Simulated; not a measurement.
## Offsets and T(E) for BeTe/ZnS

Is the second crystal in BeTe/ZnS a barrier for electrons, for holes, or both? The lead is BeTe zinc blende(111) and the layer set into it ZnS zinc blende(111), on a common net of side 3.854 Å (-3.7 % and +0.0 % against typed lattice constants near PBE's). Layer spacings come from each crystal relaxed along the normal on that net, and the joins take bond lengths estimated from both crystals. The first steps treat the bulk crystals alone. r2SCAN has lattice constants of its own, so the true strain differs.

Program: an electronic-structure code. Level of theory: r2SCAN DFT, plane waves, PAW files, in the first sound run; inputs show where later runs differ. Results are calculated unless marked as measured.

Most raw output is cut from this account.

## (1) The structure

The structure is cubic, space group F-43m (No. 216). Conventional cell: a = 5.450 Å, b = 5.450 Å, c = 5.450 Å, α = 90.00°, β = 90.00°, γ = 90.00°. Zn has 4 S at 2.36 Å nearest. S has 4 Zn at 2.36 Å nearest. Farther neighbours and most contacts between anions are not listed.

## (2) Relaxing along the normal, strain 0.0001, crystal ZnS zinc blende(111)

The crystal is held to the common net and relaxed along the normal.

The input, input.yaml:

```yaml
crystal:
  lattice:
    - [3.854, 0.0, 0.0]
    - [-1.927, 3.3376619062, 0.0]
    - [0.0, 0.0, 9.439217304]
  atoms:
    - { symbol: Zn, position: [0.0, 0.0, 0.0] }
    - { symbol: S, position: [0.0, 0.0, 0.25] }
    - { symbol: Zn, position: [0.3333333333, 0.6666666667, 0.3333333333] }
    - { symbol: S, position: [0.3333333333, 0.6666666667, 0.5833333333] }
    - { symbol: Zn, position: [0.6666666667, 0.3333333333, 0.6666666667] }
    - { symbol: S, position: [0.6666666667, 0.3333333333, 0.9166666667] }
kpoints:
  mp_grid: { grid: [8, 8, 4] }
scf:
  occupations: { method: fixed }
  max_iter: 120
hamiltonian:
  xc: r2scan
output: {}
relax:
  f_tol: 0.01
  max_steps: 40
  cell: { fix: [a, b, angles] }
```

Command:

```bash
$ dft run input.yaml --threads 4 --pin off --max-ram 10240MiB --backend cpu --events-out ev --progress --plain --runs-dir out
```

Wall time 23 s (4 threads of Arm Neoverse V2, shared host); peak memory 0.67 GiB; 88 s of CPU time.

Step by step:

```csv
step,energy less that of the first step (eV),largest force component (eV/Å),pressure (GPa),volume (Å³)
1,0.0000,0.0005,-2.47,121.42
2,-0.0161,0.0088,-1.54,119.81
3,-0.0174,0.0034,-1.18,119.22
4*,-0.0170,0.0032,-1.18,119.22
```

Relaxation steps marked * repeat the geometry before them on a plane-wave basis chosen anew for their cell, so energy and pressure can jump there.

Forces are held to the 18 operations that the run works with; a distortion that breaks them can't arise in this run.

```csv
cell as run,before,after,change
a (Å),3.854,3.854,+0.0 %
b (Å),3.854,3.854,+0.0 %
c (Å),9.439,9.268,-1.8 %
volume (Å³/atom),20.24,19.87,-1.8 %
```

The atoms that moved most (Å, as changes of fractional coordinates times the final cell):

```csv
atom,dx,dy,dz,length
Zn1,0.000,0.000,-0.010,0.010
S2,0.000,0.000,0.010,0.010
S4,0.000,0.000,0.010,0.010
S6,0.000,0.000,0.010,0.010
Zn3,0.000,0.000,-0.010,0.010
Zn5,0.000,0.000,-0.010,0.010
```

Final coordinates:

```xyz
6
Lattice="3.8540 0.0000 0.0000 -1.9270 3.3377 0.0000 0.0000 0.0000 9.2683" Properties=species:S:1:pos:R:3 pbc="T T T"
Zn    0.0000    0.0000   -0.0102
S     0.0000    0.0000    2.3272
Zn    0.0000    2.2251    3.0793
S     0.0000    2.2251    5.4167
Zn    1.9270    1.1126    6.1687
S     1.9270    1.1126    8.5061
```

This step gave:

```yaml
free_energy: -12700.3360 eV
fermi_energy: 5.477 eV
pressure: -1.185 GPa
```

The relaxation ends with a largest force component of 0.0032 eV/Å.

## (3) Band edges, strain 0.0001, crystal ZnS zinc blende(111)

The band edges of this cell are searched, off the mesh as well.

The input, input.yaml:

```yaml
crystal:
  lattice:
    - [3.854, 0.0, 0.0]
    - [-1.927, 3.3376619062, 0.0]
    - [0.0, 0.0, 9.2683426405]
  atoms:
    - { symbol: Zn, position: [0.0, 0.0, -0.0010959632] }
    - { symbol: S, position: [0.0, 0.0, 0.2510959632] }
    - { symbol: Zn, position: [0.3333333333, 0.6666666667, 0.3322373701] }
    - { symbol: S, position: [0.3333333333, 0.6666666667, 0.5844292965] }
    - { symbol: Zn, position: [0.6666666667, 0.3333333333, 0.6655707035] }
    - { symbol: S, position: [0.6666666667, 0.3333333333, 0.9177626299] }
kpoints:
  mp_grid: { grid: [8, 8, 4] }
  band_path: { path: [VBM, CBM], npoints: 24 }
scf:
  occupations: { method: fixed }
  max_iter: 120
hamiltonian:
  xc: r2scan
output:
  eigenvalues: true
checkpoint:
  write: ZnS.run
  compress: false
  write_wavefunctions: false
```

The job ended after 16 s (4 threads; peak memory 0.65 GiB).

Numbers from this step:

```yaml
gap_on_the_k_mesh: 2.562 eV
gap_on_path: 2.562 eV, by band count; negative where bands overlap
edge_places_on_path: 0, 0 1/A along the path
```

Levels at VBM (eV): -6.53, -6.53, -6.52, -6.43, -6.43, -6.43, -6.43, -6.34, -6.34, -6.00, -6.00, -5.99, -5.99, -5.99, -5.99, -3.92, -3.92, -0.80, -0.80, -0.80, -0.80, -0.09, -0.09, 0.00, 2.56, 3.74, 3.74, 6.74, 6.74, 6.99.

The searched edges give 2.56 eV, as on the mesh.

## (4) Relaxing along the normal, strain -0.037, crystal BeTe zinc blende(111)

System of this step: BeTe. It takes space group R3m (No. 160, trigonal). The conventional cell has a = 3.854 Å, b = 3.854 Å, c = 10.058 Å, α = 90.00°, β = 90.00°, γ = 120.00°. Be has 4 Te at 2.38 to 2.51 Å nearest. Nearest to Te lie 4 Be at 2.38 to 2.51 Å. Farther neighbours and most contacts between anions are not listed.

The input, input.yaml:

```yaml
crystal:
  lattice:
    - [3.854, 0.0, 0.0]
    - [-1.927, 3.3376619062, 0.0]
    - [0.0, 0.0, 10.0575594423]
  atoms:
    - { symbol: Be, position: [0.0, 0.0, 0.0] }
    - { symbol: Te, position: [0.0, 0.0, 0.25] }
    - { symbol: Be, position: [0.3333333333, 0.6666666667, 0.3333333333] }
    - { symbol: Te, position: [0.3333333333, 0.6666666667, 0.5833333333] }
    - { symbol: Be, position: [0.6666666667, 0.3333333333, 0.6666666667] }
    - { symbol: Te, position: [0.6666666667, 0.3333333333, 0.9166666667] }
kpoints:
  mp_grid: { grid: [8, 8, 4] }
scf:
  occupations: { method: fixed }
  max_iter: 120
hamiltonian:
  xc: r2scan
output: {}
relax:
  f_tol: 0.01
  max_steps: 40
  cell: { fix: [a, b, angles] }
```

The job ended after 20 s (4 threads; peak memory 0.69 GiB; 79 s of CPU time).

Step by step:

```csv
step,energy less that of the first step (eV),largest force component (eV/Å),pressure (GPa),volume (Å³)
1,0.0000,0.2918,3.56,129.37
2,-0.0257,0.1089,4.45,127.14
3,-0.0296,0.0067,3.97,128.08
4,-0.0298,0.0003,4.09,127.86
5*,-0.0297,0.0003,4.09,127.86
```

Relaxation steps marked * repeat the geometry before them on a plane-wave basis chosen anew for their cell, so energy and pressure can jump there.

Forces are held to the 18 operations that the run works with; a distortion that breaks them can't arise in this run.

```csv
"conventional cell, symmetrised",before,after,change
a (Å),3.854,3.854,+0.0 %
b (Å),3.854,3.854,+0.0 %
c (Å),10.058,9.940,-1.2 %
volume (Å³/atom),21.56,21.31,-1.2 %
```

The atoms that moved most (Å, as changes of fractional coordinates times the final cell):

```csv
atom,dx,dy,dz,length
Te2,0.000,0.000,-0.021,0.021
Be5,0.000,0.000,0.021,0.021
Te4,0.000,0.000,-0.021,0.021
Be3,0.000,0.000,0.021,0.021
Be1,0.000,0.000,0.021,0.021
Te6,0.000,0.000,-0.021,0.021
```

The relaxed structure:

```xyz
6
Lattice="3.8540 0.0000 0.0000 -1.9270 3.3377 0.0000 0.0000 0.0000 9.9395" Properties=species:S:1:pos:R:3 pbc="T T T"
Be    0.0000    0.0000    0.0208
Te    0.0000    0.0000    2.4641
Be    0.0000    2.2251    3.3340
Te    0.0000    2.2251    5.7773
Be    1.9270    1.1126    6.6472
Te    1.9270    1.1126    9.0904
```

Numbers from this step:

| Item | Value |
| --- | --- |
| free energy | -21267.0906 eV |
| Fermi energy | 8.078 eV |
| pressure | 4.090 GPa |

The relaxation ends with a largest force component of 2.8e-4 eV/Å.

## (5) Band edges, strain -0.037, crystal BeTe zinc blende(111)

The band edges of the next crystal.

The input, input.yaml:

```yaml
crystal:
  lattice:
    - [3.854, 0.0, 0.0]
    - [-1.927, 3.3376619062, 0.0]
    - [0.0, 0.0, 9.9395405983]
  atoms:
    - { symbol: Be, position: [0.0, 0.0, 0.0020930143] }
    - { symbol: Te, position: [0.0, 0.0, 0.2479069857] }
    - { symbol: Be, position: [0.3333333333, 0.6666666667, 0.3354263476] }
    - { symbol: Te, position: [0.3333333333, 0.6666666667, 0.581240319] }
    - { symbol: Be, position: [0.6666666667, 0.3333333333, 0.668759681] }
    - { symbol: Te, position: [0.6666666667, 0.3333333333, 0.9145736524] }
kpoints:
  mp_grid: { grid: [8, 8, 4] }
  band_path: { path: [VBM, CBM], npoints: 24 }
scf:
  occupations: { method: fixed }
  max_iter: 120
hamiltonian:
  xc: r2scan
output:
  eigenvalues: true
checkpoint:
  write: BeTe.run
  compress: false
  write_wavefunctions: false
```

Elapsed: 21 s, on 4 threads; peak memory 0.68 GiB; 81 s of CPU time.

Numbers from this step:

```yaml
gap_on_the_k_mesh: 1.967 eV
gap_on_path: 1.967 eV, by band count; negative where bands overlap
edge_places_on_path: 0, 0.9413 1/A along the path
```

Electronic bands along the path, in eV, zero at the Fermi level (highest filled level under fixed occupations); v1 is the highest filled band, c1 the lowest empty one:

```csv
point,v4,v3,v2,v1,c1,c2,c3,c4
VBM,-0.91,-0.52,0.00,0.00,3.29,3.99,3.99,4.06
halfway,-2.19,-1.35,-1.12,-1.11,3.17,3.76,4.08,4.21
CBM,-2.76,-2.76,-1.88,-1.88,1.97,2.84,3.74,3.74
```

The searched edges give 1.97 eV, as on the mesh.

## (6) Transmission through the layer, stack BeTe 12 / ZnS 2, barrier thickness 3.44 Å

This step: r2SCAN DFT, plane waves, PAW files; ballistic transmission by layer matching, the first crystal as both leads.

System of this step: BeTe (12) / ZnS (2). The cell holds 14 atoms: 6 Te, 6 Be, 1 S and 1 Zn. Its edges and angles: a = 3.854 Å, b = 3.854 Å, c = 23.076 Å, α = 94.8°, β = 85.2°, γ = 120.0°. Regions: 0: BeTe, 12 atoms (6 Te and 6 Be); 1: ZnS, 2 atoms (1 S and 1 Zn). The structure's axis is c.

The layer is set into the first crystal, whose middle serves as both leads. T(E) is solved over a window about the lead's gap, at the wavevectors (0, 0) and (0, 0.5).

The input, input.yaml:

```yaml
crystal:
  lattice:
    - [3.854, 0.0, 0.0]
    - [-1.927, 3.3376619062, 0.0]
    - [1.927, -1.1125539687, 22.9685287434]
  atoms:
    - { symbol: Te, position: [0.0, 0.0, 0.0] }
    - { symbol: Be, position: [0.32070878, 0.67929122, 0.0378736601] }
    - { symbol: Te, position: [0.2852504364, 0.7147495636, 0.1442486907] }
    - { symbol: Be, position: [0.6059592164, 0.3940407836, 0.1821223509] }
    - { symbol: Te, position: [0.5705008728, 0.4294991272, 0.2884973815] }
    - { symbol: Be, position: [-0.1087903472, 0.1087903472, 0.3263710416] }
    - { symbol: Te, position: [-0.1442486907, 0.1442486907, 0.4327460722] }
    - { symbol: Be, position: [0.1764600892, 0.8235399108, 0.4706197323] }
    - { symbol: Te, position: [0.1410017457, 0.8589982543, 0.576994763] }
    - { symbol: Be, position: [0.4617105256, 0.5382894744, 0.6148684231] }
    - { symbol: Te, position: [0.4262521821, 0.5737478179, 0.7212434537] }
    - { symbol: Be, position: [-0.2530390379, 0.2530390379, 0.7591171138] }
    - { symbol: S, position: [-0.2834478869, 0.2834478869, 0.8503436608] }
    - { symbol: Zn, position: [0.0389712898, 0.9610287102, 0.8830861307] }
kpoints:
  mp_grid: { grid: [8, 8, 1] }
scf:
  occupations: { method: fixed }
  max_iter: 120
hamiltonian:
  xc: r2scan
output:
  eigenvalues: true
  transmission:
    leads: [[5, 7]]
    kpoints: [[0.0, 0.0], [0.0, 0.5]]
    e_range: [-1.5, 4.0]
    de: 0.07
  write_potential: true
  write_density: true
  volumetric_format: npy
```

It took 32 s on 4 threads; peak memory 1.7 GiB; 2.1 min of CPU time.

This step gave:

```
free energy                                     : -46767.7596 eV
Fermi energy                                    : 7.878 eV
gap on the k-mesh                               : 1.970 eV
potential step in the lower lead                : 29.5 meV
slowest decay in the lead, at its filling level : 0.1588 Å⁻¹
```

One spin. The transmission, mean over the listed wavevectors by energy, zero at the highest filled level on the SCF mesh:

```csv
energy (eV),"transmission, mean over the listed wavevectors"
-1.5000,0.513
-1.2200,0.397
-1.0100,0.385
-0.7300,0.372
-0.5200,0.225
-0.2400,0.142
-0.0300,0.0607
0.2500,0
0.5300,0
0.7400,0
1.0200,0
1.2300,0
1.5100,0
1.7200,0
2.0000,0
2.2800,0.464
2.4200,0.479
2.4900,0.450
2.7700,0.273
2.9800,0.539
3.2600,0.500
3.4700,0.845
3.7500,0.929
```

Lower lead, k parallel (0, 0); values up to 1.5 1/Å, a degenerate pair printed once or twice; energies at which all values exceed this have no row. The Im kz of the slowest decaying states by energy, zero at the highest filled level on the SCF mesh:

```csv
energy (eV),decay 1 (Å⁻¹),decay 2 (Å⁻¹),decay 3 (Å⁻¹),decay 4 (Å⁻¹)
-1.50,0.430,0.430,1.26,-
-1.29,0.312,0.312,1.24,1.24
-1.08,0.0741,0.0741,1.22,-
-0.87,1.21,-,-,-
-0.66,1.19,-,-,-
-0.38,0.0483,1.17,-,-
-0.17,0.0874,1.15,1.49,-
-0.03,0.104,1.14,1.47,-
0.04,0.111,1.13,1.46,-
0.25,0.127,0.194,0.194,1.12
0.46,0.140,0.264,1.10,1.41
0.67,0.149,0.308,0.308,1.08
0.88,0.156,0.337,0.338,1.06
1.09,0.160,0.358,1.04,1.32
1.37,0.163,0.375,1.01,1.28
1.58,0.163,0.382,0.382,0.990
1.79,0.161,0.384,0.967,1.21
2.00,0.157,0.383,0.944,1.17
2.21,0.151,0.378,0.920,0.920
2.42,0.143,0.369,0.896,1.10
2.63,0.131,0.357,0.357,0.870
2.84,0.115,0.341,0.843,1.01
3.12,0.0813,0.312,0.805,0.949
3.33,0.0213,0.284,0.774,0.894
3.54,0.246,0.741,0.831,-
3.75,0.195,0.597,0.706,0.706
3.96,0.109,0.109,0.315,0.667
```

Lower lead, k parallel (0, 0.5); values up to 1.5 1/Å, a degenerate pair printed once or twice; energies at which all values exceed this have no row. Table of Im kz of the slowest decaying states by energy, zero at the highest filled level on the SCF mesh:

```csv
energy (eV),decay 1 (Å⁻¹),decay 2 (Å⁻¹),decay 3 (Å⁻¹),decay 4 (Å⁻¹)
-1.50,0.0639,0.301,1.11,-
-1.29,0.102,0.125,0.305,1.08
-1.08,0.160,0.204,0.306,1.06
-0.87,0.185,0.260,0.306,1.03
-0.66,0.204,0.300,0.304,0.996
-0.38,0.223,0.299,0.337,0.954
-0.17,0.233,0.293,0.358,0.922
-0.03,0.239,0.289,0.369,0.899
0.04,0.241,0.286,0.374,0.888
0.25,0.247,0.277,0.386,0.853
0.46,0.250,0.266,0.395,0.817
0.67,0.252,0.253,0.401,0.778
0.88,0.238,0.252,0.405,0.738
1.09,0.219,0.250,0.408,0.696
1.37,0.189,0.245,0.407,0.635
1.58,0.159,0.239,0.405,0.586
1.79,0.119,0.231,0.402,0.531
2.00,0.0381,0.222,0.396,0.471
2.21,0.210,0.390,0.403,-
2.42,0.195,0.324,0.381,-
2.63,0.177,0.228,0.372,-
2.84,0.0968,0.155,0.360,-
3.12,0.112,0.342,-,-
3.33,0.0538,0.326,-,-
3.54,0.308,-,-,-
3.75,0.288,-,-,-
3.96,0.0258,0.265,-,-
```

At the listed wavevectors the lead's channels close after +0.04 eV and open again at +2.07 eV (grid energies). At +2.27 eV, 0.2 eV over the upper of these grid energies, the mean transmission is 0.46, and at -0.16 eV it is 0.12. In the worse lead the potential repeats within 30 meV, which the program flags as too much for a lead, so a field runs through the lead, as a polar stacking gives, or the lead is short.

[end of part 1 of 3]

[Logs are printed without paths, hosts, clocks, repeated set-up lines and the standing remarks that a program may print on its own settings, such as how far it seeks lower states.]

[Hosts, paths, dates, database ids (printed as entryN), source tags and the programs' standing remarks are cut or masked in the printed files.]
